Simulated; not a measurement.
Mg(SeH)(OSiH3) (H4MgOSeSi), SMILES [SiH3][O][Mg][SeH]. Atoms are numbered in the order given.

```xyz
8

Mg    -0.0269     0.0493    -0.0179
Se    -1.5371     1.4951     1.2091
H     -1.3578     0.6530     2.4121
O      1.0903    -1.0112    -0.9428
Si     2.1107    -1.9810    -1.7882
H      1.3576    -2.8870    -2.7120
H      2.9240    -2.8416    -0.8719
H      3.0618    -1.1755    -2.6177
```

Geometry: B3LYP-D3(BJ)/def2-SVP. The structure was generated by enumeration; whether it is a known compound was not checked. Other conformers were not sampled.

Two levels are set side by side: PBE-D3(BJ)/def2-SVP and B3LYP-D3(BJ)/def2-SVP. Each level has its own optimised geometry; the coordinates shown are those of the second. Differences are taken from unrounded values.

```json
[
 {"quantity": "mean bond length (Å)", "B3LYP-D3(BJ)": "1.691"},
 {"quantity": "bond Mg1–Se2 (Å)", "B3LYP-D3(BJ)": "2.424"},
 {"quantity": "bond Mg1–O4 (Å)", "B3LYP-D3(BJ)": "1.797"},
 {"quantity": "bond O4–Si5 (Å)", "B3LYP-D3(BJ)": "1.642"},
 {"quantity": "bond Se2–H3 (Å)", "B3LYP-D3(BJ)": "1.479"},
 {"quantity": "bond Si5–H6 (Å)", "B3LYP-D3(BJ)": "1.497"},
 {"quantity": "bond Si5–H7 (Å)", "B3LYP-D3(BJ)": "1.497"},
 {"quantity": "bond Si5–H8 (Å)", "B3LYP-D3(BJ)": "1.497"}
]
```

### Question
What does PBE-D3(BJ) give, and how far is it from B3LYP-D3(BJ)? (The exact figures need the calculation; the answer reports its results.)

### Answer

| quantity | PBE-D3(BJ) | PBE-D3(BJ) minus B3LYP-D3(BJ) |
|---|---|---|
| mean bond length (Å) | 1.702 | 0.012 |
| bond Mg1–Se2 (Å) | 2.432 | 0.008 |
| bond Mg1–O4 (Å) | 1.809 | 0.012 |
| bond O4–Si5 (Å) | 1.653 | 0.011 |
| bond Se2–H3 (Å) | 1.489 | 0.009 |
| bond Si5–H6 (Å) | 1.511 | 0.014 |
| bond Si5–H7 (Å) | 1.511 | 0.013 |
| bond Si5–H8 (Å) | 1.511 | 0.013 |

Exact exchange shortens and stiffens bonds; PBE has none. Differences between two approximate levels are no errors against the true value.
